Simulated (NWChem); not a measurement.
Isomers of CH5FOSi2, each optimised at PBE0/def2-SVP with NWChem, gas phase unless a solvent is named. Flexible species stand in one conformer each, which need not be the lowest.  Relative energies count from the lowest isomer at each level and are electronic, without zero-point energy, on those geometries.

A: C1[SiH2]O[Si@H]1F
B: F[Si@@H]1OC[SiH2]1
C: [SiH3][Si@H](C=O)F
D: O=C([SiH3])[SiH2]F

Q: Which isomer is lowest, and do the levels agree? Levels: PBE0/def2-SVP; PBE/def2-TZVP; B3LYP/def2-TZVP; CAM-B3LYP/def2-TZVP; r2SCAN/def2-TZVP; Hartree-Fock/def2-TZVP; PW6B95/def2-TZVP.

A: All put A lowest.
```tsv
quantity	A	B	C	D
relative energy, PBE0/def2-SVP (kcal/mol)	0.0	48.1	73.2	78.3
relative energy, PBE/def2-TZVP (kcal/mol)	0.0	49.5	75.7	81.0
relative energy, B3LYP/def2-TZVP (kcal/mol)	0.0	53.2	77.7	81.1
relative energy, CAM-B3LYP/def2-TZVP (kcal/mol)	0.0	54.8	82.2	85.3
relative energy, r2SCAN/def2-TZVP (kcal/mol)	0.0	55.6	84.0	88.1
relative energy, Hartree-Fock/def2-TZVP (kcal/mol)	0.0	58.1	80.8	83.9
relative energy, PW6B95/def2-TZVP (kcal/mol)	0.0	54.1	82.7	86.9
```
